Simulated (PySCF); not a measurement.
CH₄Cl₂FNSi, SMILES N[Si](Cl)(Cl)CF.

Geometry: B3LYP-D3(BJ)/def2-SVP. The structure was generated by enumeration, and PubChem lists no compound with its InChIKey, so it may never have been made. The values are those of a single conformer.

Method: PBE/def2-TZVP (PySCF).

Gas-phase values at a fixed geometry.

Question: Estimate the frontier levels, gap, dipole moment and polarisability. (The exact figures need the calculation; the answer reports its results.)

Answer: 
```json
{
 "highest_occupied_level": "-6.75 eV",
 "lowest_empty_level": "-0.53 eV",
 "orbital_gap": "6.22 eV",
 "dipole_moment": "0.448 e·Å",
 "quadrupole, principal values (traceless, Buckingham form, about the centre of nuclear charge)": "-12.91, 2.74, 10.17 D·Å",
 "mean_static_polarisability": "69.2 bohr³ (10.26 Å³)",
 "polarisability_principal_values": "64.0, 69.4, 74.3 bohr³"
}
```
